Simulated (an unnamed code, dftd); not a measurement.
Reaction: C3H9N (propan-1-amine, SMILES CCCN) → C2H5 (SMILES [CH2]C, doublet) + CH4N (SMILES [CH2]N, doublet) (the C-C bond breaks)
Each species at its own B3LYP-D3(BJ)/def2-TZVP minimum (unnamed code), one conformer.

Wanted: bond dissociation energy (electronic), in kJ/mol. Open shells are spin-unrestricted; no spin-orbit coupling. Cores are frozen in correlated methods. No relativity.

| level | program | bond dissociation energy (kJ/mol) |
|---|---|---|
| PBE/def2-TZVPD | unnamed code | 338.4 |
| B3LYP-D3(BJ)/def2-TZVPD | unnamed code + dftd3 | 335.2 |
| B3LYP-D4/def2-TZVPD | unnamed code + dftd4 | 334.6 |
| CAM-B3LYP/def2-TZVPD | unnamed code | 334.9 |
| wB97M-V/def2-TZVPD | unnamed code | 361.0 |
| MP2/cc-pVDZ | unnamed code | 377.0 |
| CCSD/cc-pVDZ | unnamed code | 351.7 |
| CCSDT(Q)/cc-pVDZ | unnamed code | 359.4 |
